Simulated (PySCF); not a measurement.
## Computed properties of CH₆O₃Si₂, SMILES O=C[SiH2][SiH](O)O

CH6O3Si2, SMILES C(=O)[SiH2][SiH](O)O. Geometry optimised at B3LYP-D3(BJ)/def2-SVP. This is a generated structure with no PubChem entry under its InChIKey; it may be hypothetical. Other conformers were not sampled. All values are computed for the isolated molecule unless a solvent is named; none is compared with measurement here.

**Structure.** All 30 harmonic modes at B3LYP-D3(BJ)/def2-SVP (PySCF) are real, so it is a minimum. With heavy atoms numbered as in [O:1]=[CH:2][SiH2:3][SiH:4]([OH:5])[OH:6], the shortest bond between them is O1–C2 at 1.217 Å and the longest Si3–Si4 at 2.347 Å.

**Vibrations.** The strongest infrared lines (harmonic, unscaled, degenerate partners summed) lie at 3642 cm⁻¹ (276 km/mol, H 94 %), 1046 cm⁻¹ (246 km/mol, H 90 %), 727 cm⁻¹ (199 km/mol, H 93 %). The softest mode is at 58 cm⁻¹ and the zero-point energy is 46.4 kcal/mol.

**Electronic structure.** M06-2X/def2-TZVP (PySCF) places the frontier levels at -8.63 and -0.86 eV, a gap of 7.77 eV, and gives a dipole moment of 2.04 D and a mean polarisability of 73.1 bohr³. PBE/def2-TZVP (PySCF) at the same geometry gives -5.95 and -3.11 eV, so its gap is 4.93 eV narrower. An orbital gap is neither the optical nor the fundamental gap.

**Excitations.** TDA-PBE0/def2-SVPD (PySCF) has S1 at 3.31 eV (374 nm, f = 0.002, weak); the most intense of the 10 singlets computed lies at 7.25 eV (f = 0.10). T1 (TDA) is at 2.58 eV, 0.73 eV under S1. TDA-PBE/def2-SVPD (PySCF) puts S1 at 3.11 eV. No vertical singlet excitation falls in the visible range (under 3.1 eV).

**NMR.** GIAO shifts at HF/pcSseg-1 (PySCF) (non-relativistic, atoms alike by connectivity averaged): ¹³C at 254.3 ppm against TMS; ¹H from 3.9 to 12.0 ppm against TMS; ²⁹Si from -74.0 to -16.8 ppm against TMS.

**Solvation.** SMD-ωB97X/6-31G* (PySCF) gives -6.6 kcal/mol in water, -6.1 kcal/mol in N,N-dimethylformamide, -5.3 kcal/mol in tetrahydrofuran (1 M in both phases, gas-phase geometry); of these solvents water holds the molecule best.
